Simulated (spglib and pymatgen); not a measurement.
Space group Pc (No. 7); a = 6.0999 Å, b = 6.3568 Å, c = 9.5567 Å, α = 90.00°, β = 129.65°, γ = 90.00°

```
atom  site  symmetry       x       y       z
----  ----  --------  ------  ------  ------
Zn      2a         1  0.1469  0.3264  0.2294
Si      2a         1  0.3890  0.1740  0.9760
Cu      2a         1  0.6454  0.6742  0.2232
Cu      2a         1  0.8889  0.1530  0.4726
S       2a         1  0.5159  0.3313  0.2161
S       2a         1  0.0293  0.6739  0.2348
S       2a         1  0.7366  0.1760  0.9724
S       2a         1  0.2704  0.1415  0.4798
```

Question: Generate every atomic position in the conventional cell.

Answer: 16 atoms, in fractional coordinates:

```csv
atom,x,y,z
Zn,0.1469,0.3264,0.2294
Zn,0.1469,0.6736,0.7294
Si,0.3890,0.1740,0.9760
Si,0.3890,0.8260,0.4760
Cu,0.6454,0.3258,0.7232
Cu,0.6454,0.6742,0.2232
Cu,0.8889,0.1530,0.4726
Cu,0.8889,0.8470,0.9726
S,0.5159,0.3313,0.2161
S,0.5159,0.6687,0.7161
S,0.0293,0.3261,0.7348
S,0.0293,0.6739,0.2348
S,0.7366,0.1760,0.9724
S,0.7366,0.8240,0.4724
S,0.2704,0.1415,0.4798
S,0.2704,0.8585,0.9798
```

Coordinates from mp-1189702 of the Materials Project (computed, not measured). Analysis: spglib and pymatgen, 0.01 Å.
